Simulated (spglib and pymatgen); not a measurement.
```cif
data_Fe16Sm4Y4
_chemical_formula_sum 'Sm4 Y4 Fe16'
_space_group_name_H-M_alt 'F-43m'
_space_group_IT_number 216
_space_group_name_Hall 'F -4 2 3'
_cell_length_a 7.38367
_cell_length_b 7.38367
_cell_length_c 7.38367
_cell_angle_alpha 90.000
_cell_angle_beta 90.000
_cell_angle_gamma 90.000
loop_
_atom_site_label
_atom_site_type_symbol
_atom_site_symmetry_multiplicity
_atom_site_Wyckoff_symbol
_atom_site_fract_x
_atom_site_fract_y
_atom_site_fract_z
_atom_site_occupancy
Sm1 Sm 4 c 0.25000 0.25000 0.25000 1
Y1 Y 4 a 0.00000 0.00000 0.00000 1
Fe1 Fe 16 e 0.62499 0.62499 0.62499 1
```

Problem. Describe the stacking of atomic layers parallel to (110) and the surface mesh of an ideal cut.

Solution. Surface mesh 5.221 Å × 7.384 Å, angle 90.0°, area 38.55 Å². The stacking repeats (up to a lateral shift) every 2.611 Å. Layers (atoms within 0.1 Å grouped), per mesh:

```csv
layer,height (Å),atoms,gap to next (Å)
1,0.00,Fe2,1.31
2,1.31,Y Fe2 Sm,1.31
```

The structure is the DFT-relaxed one (GGA, GGA+U or r2SCAN) of Materials Project entry mp-1218992. (spglib and pymatgen; tolerance 0.01 Å.)
